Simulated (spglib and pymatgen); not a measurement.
## TbMoO4F structure problem

```
CELL_PARAMETERS angstrom
      5.28716     0.00000     0.00000
      0.00000    12.48580     0.00000
     -2.64524     0.00000     6.22204
ATOMIC_POSITIONS crystal
  Tb 0.36121 0.55155 0.69988
  Tb 0.63879 0.44845 0.30012
  Tb 0.63879 0.05155 0.80012
  Tb 0.36121 0.94845 0.19988
  Mo 0.92186 0.14325 0.37000
  Mo 0.07814 0.85675 0.63000
  Mo 0.07814 0.64325 0.13000
  Mo 0.92186 0.35675 0.87000
  O  0.99533 0.43098 0.66298
  O  0.00467 0.56902 0.33702
  O  0.00467 0.93098 0.83702
  O  0.99533 0.06902 0.16298
  O  0.23775 0.34710 0.09174
  O  0.76225 0.65290 0.90826
  O  0.76225 0.84710 0.40826
  O  0.23775 0.15290 0.59174
  O  0.69219 0.06543 0.46142
  O  0.30781 0.93457 0.53858
  O  0.30781 0.56543 0.03858
  O  0.69219 0.43457 0.96142
  O  0.19271 0.77667 0.20511
  O  0.80729 0.22333 0.79489
  O  0.80729 0.27667 0.29489
  O  0.19271 0.72333 0.70511
  F  0.45300 0.40237 0.53548
  F  0.54700 0.59763 0.46452
  F  0.54700 0.90237 0.96452
  F  0.45300 0.09763 0.03548
```

Question: Find the space group, the conventional cell and the occupied Wyckoff positions.

Answer: Monoclinic, point group 2/m, Pearson symbol mP28; the primitive cell holds 28 atoms. Sites, in one of the equivalent choices of origin:

Space group P2₁/c (No. 14); a = 5.287 Å, b = 12.486 Å, c = 6.761 Å, α = 90.00°, β = 113.03°, γ = 90.00°

```tsv
atom	site	symmetry	x	y	z
Tb	4e	1	0.6388	0.4485	0.3001
Mo	4e	1	0.0781	0.6432	0.1300
O	4e	1	0.0047	0.5690	0.3370
O	4e	1	0.2377	0.3471	0.0917
O	4e	1	0.3078	0.5654	0.0386
O	4e	1	0.1927	0.7767	0.2051
F	4e	1	0.4530	0.0976	0.0355
```

Coordinates from mp-561387 of the Materials Project (computed, not measured). Worked out with spglib and pymatgen to 0.01 Å.
